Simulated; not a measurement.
# Moving the knobs of a GW run on BiP (buckled honeycomb monolayer)

Aim: change settings of a G0W0 run on BiP (buckled honeycomb monolayer) and see what moves.

Main program and level: unnamed code; G0W0 on PBEsol, plane waves, PAW; PAW set soft_1.

## (1) The starting structure

The cell holds 2 atoms: 1 P and 1 Bi. Its edges and angles: a = 3.817 Å, b = 3.817 Å, c = 26.200 Å, α = 90.0°, β = 90.0°, γ = 120.0°. Vacuum lies along c.

The structure was relaxed with PBEsol. The runs that relaxed it are not among those shown. Spin-orbit coupling is left out unless a step names it. The Coulomb interaction is cut off across the vacuum.

## (2) The base run: 6×6×1 mesh, 297 empty bands, screening to 54 eV, PAW set soft_1 files

G0W0 replaces the xc potential by the self-energy, built once from these orbitals. Only a window of levels is corrected, while the sums run over the empty bands that the input names. This step takes PAW set soft_1 files.

Input file input.yaml:

```yaml
crystal:
  lattice:
    - [3.8173747469, 0.0, 0.0]
    - [-1.9086873734, 3.3059435066, 0.0]
    - [0.0, 0.0, 26.2]
  atoms:
    - { symbol: P, position: [0.3333333333, 0.6666666667, 0.4718319318] }
    - { symbol: Bi, position: [0.6666666667, 0.3333333333, 0.5281680682] }
  periodic: [true, true, false]
kpoints:
  mp_grid: { grid: [6, 6, 1] }
hamiltonian:
  xc: pbesol
  pseudopotentials: { kind: paw, paw: { folder: soft_1 }, xc_functional: pbe }
scf:
  occupations: { method: fixed }
gw:
  n_empty_bands: 297
  ecut_chi: 54.0
  qp_bands: [v2, c2]
  qp_kpoints: band_edges
  screening: { model: contour_deformation }
```

Started as:

```sh
> dft run input.yaml --threads 4 --pin off --max-ram 17510MiB --backend cpu --events-out ev --progress --plain --runs-dir out
```

Numbers of over 12 decimals in the logs are rounded to 6 here.

The log of the run:

```text
Engine: dft, aarch64-unknown-linux-gnu
Pseudopotentials: kind: paw
Pseudopotential: P, paw, valence charge 5, recommended cutoff 420 eV (normal), soft_1/P.paw
Pseudopotential: Bi, paw, valence charge 15, recommended cutoff 420 eV (normal), soft_1/Bi.paw
Functional definition: PBEsol
  exchange = pbesol_x
  correlation = pbesol_c
Crystal: 2 atoms, lattice volume = 330.645 Å³
Basis set: ecut = 420 eV, 6459 PW (Γ)
Bands: 14, of which v1, the nominal top of the filled ones, is band 10 counted from 1 (9 counted from 0)
Symmetry: 6 space group operations
Space group: P3m1 (ITA 156), of the structure as read, at distance tolerance 6.9e-5 Å
k-points: 7 of 36 (time reversal used)
Non-local potential: P, projectors of the file, l = 0: 2, l = 1: 2, l = 2: 1
Non-local potential: Bi, projectors of the file, l = 0: 2, l = 1: 2, l = 2: 2, l = 3: 1
PAW form: soft (Blöchl's): semilocal exchange-correlation on the pseudo side does not see the compensation charge
PAW frozen core: P, regenerated for the run's functional, and the local potential with it (the file was generated under x = pbe(κ = 0.804, μ = 0.219515), c = pbe(β = 0.066725))
PAW frozen core: Bi, regenerated for the run's functional, and the local potential with it (the file was generated under x = pbe(κ = 0.804, μ = 0.219515), c = pbe(β = 0.066725))
PAW one-centre angular grid: P, 110 points (default); XC on 64 Gauss nodes
PAW one-centre angular grid: Bi, 590 points (default); XC on 64 Gauss nodes
Initial density: superposition of atomic densities (neutral atoms: chi_scale 0, normalization atom)
Initial wavefunctions: pseudopotential atomic-orbital guess
Functional: x = pbesol(κ = 0.804, μ = 0.123457), c = pbesol(β = 0.046)
SCF iter   1: F=—  HF=-12984.240135 eV  |F-HF|=—  |Δ(HF+E_count)|=         —  Δρ=1.36e-2  dr2=2.69e0  ethr=3.10e-3  ⟨swp⟩=7.9  Hψ=711  notcnv=0  defer=11
preconditioner: auto → none  [insulator: Δε(μ)=1.917 eV  Ē_g=9.136 eV  n_scr=14 (ndim 8)  ℏωp=6.5 eV  f_vac=0.760  ε∞_Penn≈1.5]
SCF iter   2: F=—  HF=-12986.644551 eV  |F-HF|=—  |Δ(HF+E_count)|=    2.40e0  Δρ=2.59e-2  dr2=2.78e1  ethr=3.10e-3  ⟨swp⟩=6.0  Hψ=372  notcnv=0  defer=12  recentre
SCF iter   3: F=—  HF=-12983.940481 eV  |F-HF|=—  |Δ(HF+E_count)|=    2.70e0  Δρ=7.60e-3  dr2=5.54e-1  ethr=3.10e-3  ⟨swp⟩=5.9  Hψ=372  notcnv=0  defer=13
SCF iter   4: F=—  HF=-12983.857656 eV  |F-HF|=—  |Δ(HF+E_count)|=   8.28e-2  Δρ=2.10e-3  dr2=9.89e-3  ethr=2.77e-3  ⟨swp⟩=2.7  Hψ=166  notcnv=0  defer=13
SCF iter   5: F=—  HF=-12983.855568 eV  |F-HF|=—  |Δ(HF+E_count)|=   2.09e-3  Δρ=5.36e-4  dr2=5.97e-4  ethr=4.94e-5  ⟨swp⟩=4.7  Hψ=257  notcnv=0  defer=14
SCF iter   6: F=—  HF=-12983.855557 eV  |F-HF|=—  |Δ(HF+E_count)|=   1.05e-5  Δρ=1.28e-4  dr2=3.45e-5  ethr=2.98e-6  ⟨swp⟩=2.9  Hψ=184  notcnv=0  defer=14
[...]
NSCF: frozen V_eff on 7 k-points
G₀W₀ screening: q 1/7
[... further progress lines ...]
SCF converged after 9 iterations
Free energy (F): -12983.855561 eV
Harris-Foulkes:  -12983.855561 eV  (|F-HF|=1.38e-8)
Internal energy: -12983.855561 eV  (E = F + TS)
E sigma→0 (E₀):  -12983.855561 eV
Fermi energy:    -5.146339 eV
--- Per-component energies (eV) ---
  E_band       = -374.489976
  E_kinetic    = 320.847677
  E_local      = -17435.396347  (includes V_loc(G=0)·N_el)
  E_nonlocal   = 443.637491
  E_hartree    = 8395.095271
  E_xc         = -220.460123
  E_vxc        = -189.251725  (∫ρ·V_xc dr)
  E_paw        = -11053.509556  (= ΣΔE_a)
  E_vpaw       = -304.515980  (= ΣTr[D̂ρ^β])
  E_aug_tail   = 0.000203  (compensation charges beyond the density's cutoff)
  E_ewald      = 6565.793933
  E_core_change = 0.135890  (= ΣΔE_core)
  E_smearing   = -0.000000  (= −TS)
  E_closure    = -0.000000  (closes the sum)
  Σ components = -12983.855561   (vs F -12983.855561, Δ=0.00e0)
--- Band table (eV; the first three rows and the last of 7) ---
  k-point 0: bands = [... 6 lower, -12.2114, -5.6718, -5.1463, -5.1463, -3.6381, -1.5158, -1.5158, -0.9897]
  k-point 1: bands = [... 6 lower, -12.2255, -7.0699, -5.6884, -5.5539, -3.1409, -1.6063 (-1.6063°), -1.0694, -0.5148]
  k-point 2: bands = [... 6 lower, -12.8429, -8.4220, -6.4663, -5.9056, -3.7070, -1.6403, -0.8087, 0.3256]
  k-point 6: bands = [... 6 lower, -14.2205, -9.0409, -7.0377, -6.9425, -3.3569, -1.4358, -0.6864, 2.1032]
  ° read free of the cell's end (the report's vacuum.weakly_bound_levels)
--- G₀W₀: contour deformation, 6 samples at zero and on the imaginary axis and 2 off it, 36 q-points, 297 empty bands' worth ---
  eigenvalues of the whole cell's RPA ε∞ on this k-mesh (on a slab, of 1 + 4πα/V) = 1.1514, 4.4640, 4.4640; static W/v taken at q = 0 is 0.451905
  bands read: the sum over 307 bands ends inside a degenerate multiplet in 1 slot, whose members it reads at an even weight; the widest, k=0: bands 307 to 308 (counted from 1) at 1/2 each
  gw.qp_kpoints: band_edges: 7 of 7 stored k-points solved, in 1 pass; an edge of the gap read off the rows below is read off those points alone
    ik  band        ε_KS         Σx   Σc(E_QP)       V_xc       Z   E_QP_lin       E_QP  E_QP is
     0     9     -5.1463   -15.6630     1.0196   -14.4647  0.7058    -5.3262    -5.3250  root
     0    10     -5.1463   -15.6630     1.0196   -14.4647  0.7058    -5.3262    -5.3250  root
     0    11     -3.6381    -8.9847    -3.0743   -12.6641  0.7332    -3.0159    -3.0331  root
     0    12     -1.5158    -9.3259    -3.7310   -13.7473  0.6916    -0.8079    -0.8255  root
     1     9     -5.6884   -15.5541     1.2102   -14.1318  0.7023    -5.9023    -5.9004  root
     1    10     -5.5539   -13.6006     1.3929   -11.8030  0.6927    -5.9668    -5.9586  root
     1    11     -3.1409    -8.7288    -3.1114   -12.4248  0.7211    -2.5388    -2.5562  root
     1    12     -1.6063    -7.5906    -3.4233   -11.5423  0.7122    -1.0741    -1.0779  root
[...]
6     9     -7.0377   -15.1184     2.1426   -12.6670  0.6524    -7.3563    -7.3465  root
     6    10     -6.9425   -15.0567     1.7855   -12.9192  0.6808    -7.3013    -7.2945  root
     6    11     -3.3569    -7.4131    -3.0516   -10.9353  0.7184    -2.8761    -2.8863  root
     6    12     -1.4358    -7.1348    -3.7670   -11.3693  0.6836    -0.9691    -0.9683  root
```

Wall time 84 s (4 threads of Arm Neoverse V1, shared host); peak memory 2.6 GiB.

This step gave:

| Item | Value |
| --- | --- |
| bands summed | 307 |
| plane waves in the screening matrix | 283 |
| q-points in the mesh | 36 |
| G0W0 gap on the mesh | 2.090 eV |
| k of the valence top | 0, 0, 0 |
| k of the conduction bottom | 0, 0.3333, 0 |
| starting gap on the mesh | 1.439 eV |
| Z at the valence top | 0.7058 |
| Z at the conduction bottom | 0.7249 |
| least direct G0W0 gap on the computed points | 2.292 eV |

The gap on the mesh goes from 1.44 eV to 2.09 eV, a correction of +0.65 eV. Between the two edge states, bare exchange in place of the xc potential would open the gap by 4.56 eV, and correlation takes back 3.91 eV.

## (3) Variant: frequency model

Edit input.yaml of step 2 so:

```diff
@@ -21,2 +21,2 @@
   qp_kpoints: band_edges
-  screening: { model: contour_deformation }
+  screening: { model: godby_needs }
```

The log of the run:

```text
[...]
Crystal: 2 atoms, lattice volume = 330.645 Å³
Basis set: ecut = 420 eV, 6459 PW (Γ)
Bands: 14, of which v1, the nominal top of the filled ones, is band 10 counted from 1 (9 counted from 0)
Symmetry: 6 space group operations
[...]
k-points: 7 of 36 (time reversal used)
[...]
SCF iter   1: F=—  HF=-12984.240135 eV  |F-HF|=—  |Δ(HF+E_count)|=         —  Δρ=1.36e-2  dr2=2.69e0  ethr=3.10e-3  ⟨swp⟩=7.9  Hψ=711  notcnv=0  defer=11
[...]
SCF iter   9: F=-12983.855561 eV  HF=-12983.855561 eV  |F-HF|=1.38e-8  |Δ(HF+E_count)|=   8.42e-8  Δρ=1.41e-6  dr2=8.49e-9  ethr=5.00e-10  ⟨swp⟩=14.4  Hψ=830  notcnv=0
SCF 1 converged in 9 iterations: F = -12983.855561 eV  dr2 = 8.49e-9
[...]
NSCF: frozen V_eff on 7 k-points
G₀W₀ screening: q 1/7
[... further progress lines ...]
SCF converged after 9 iterations
Free energy (F): -12983.855561 eV
[...]
Internal energy: -12983.855561 eV  (E = F + TS)
E sigma→0 (E₀):  -12983.855561 eV
Fermi energy:    -5.146339 eV
[...]
--- Band table (eV; the first three rows and the last of 7) ---
  k-point 0: bands = [... 6 lower, -12.2114, -5.6718, -5.1463, -5.1463, -3.6381, -1.5158, -1.5158, -0.9897]
  k-point 1: bands = [... 6 lower, -12.2255, -7.0699, -5.6884, -5.5539, -3.1409, -1.6063 (-1.6063°), -1.0694, -0.5148]
  k-point 2: bands = [... 6 lower, -12.8429, -8.4220, -6.4663, -5.9056, -3.7070, -1.6403, -0.8087, 0.3256]
  k-point 6: bands = [... 6 lower, -14.2205, -9.0409, -7.0377, -6.9425, -3.3569, -1.4358, -0.6864, 2.1032]
  ° read free of the cell's end (the report's vacuum.weakly_bound_levels)
--- G₀W₀: ω_p = 27.1002 eV, 36 q-points, 297 empty bands' worth ---
[...]
GN-PPA: 1512786/3184933 pairs with Re ω̃² < 0 across q-mesh
[...]
0     9     -5.1463   -15.6630     0.9774   -14.4647  0.7566    -5.3677    -5.3672  root
     0    10     -5.1463   -15.6630     0.9774   -14.4647  0.7566    -5.3677    -5.3672  root
     0    11     -3.6381    -8.9847    -3.0356   -12.6641  0.7802    -2.9896    -2.9944  root
     0    12     -1.5158    -9.3259    -3.6388   -13.7473  0.7630    -0.7246    -0.7333  root
     1     9     -5.6884   -15.5541     1.1553   -14.1318  0.7561    -5.9560    -5.9553  root
     1    10     -5.5539   -13.6006     1.2784   -11.8030  0.7596    -6.0762    -6.0731  root
     1    11     -3.1409    -8.7288    -3.0760   -12.4248  0.7734    -2.5162    -2.5209  root
     1    12     -1.6063    -7.5906    -3.3648   -11.5423  0.7780    -1.0146    -1.0193  root
[...]
6     9     -7.0377   -15.1184     1.9754   -12.6670  0.7447    -7.5167    -7.5136  root
     6    10     -6.9425   -15.0567     1.6653   -12.9192  0.7548    -7.4177    -7.4147  root
     6    11     -3.3569    -7.4131    -3.0666   -10.9353  0.7717    -2.8988    -2.9013  root
     6    12     -1.4358    -7.1348    -3.6982   -11.3693  0.7646    -0.8954    -0.8996  root
```

Elapsed: 1.7 min, on 4 threads; peak memory 2.6 GiB.

The G0W0 gap on the mesh is 2.128 eV.

Against the base:

```tsv
setting	base	variant
frequency model	contour deformation	plasmon pole
```

```tsv
quantity	variant	base
starting gap on the mesh	1.439	1.439
G0W0 gap on the mesh	2.128	2.090
least direct G0W0 gap on the computed points	2.373	2.292
Z at the valence top	0.757	0.706
Z at the conduction bottom	0.776	0.725
```

## (4) Summary of results

- base: 2.09 eV, 84 s
- frequency model: 2.13 eV, 1.7 min

In words: Frequency model: the gap moves by +0.04 eV. All runs here use a coarse mesh and modest cutoffs; they test settings and are not final values. Where an edge is built on 6p states of lead, bismuth or thallium, scalar-relativistic gaps usually stand too wide, by a few tenths to over one eV. The mesh in the plane is coarse for a sheet; gap and any exciton binding can still move on denser ones. The many-body steps are scalar-relativistic: spin-orbit coupling is not in them.

[Paths, hosts, dates, memory and timing lines, banners, echoed tables and standing remarks are left out of the program output.]

[Logs are printed without paths, hosts, clocks, repeated set-up lines and the standing remarks that a program may print on its own settings, such as how far it seeks lower states.]

[Runs of the session that timed out or met a known fault of the program may be left out.]

[Cells called generated may have been cut or substituted from an entry of the Crystallography Open Database or the Materials Project.]

[Hosts, paths, dates, database ids (printed as entryN), source tags and the programs' standing remarks are cut or masked in the printed files.]
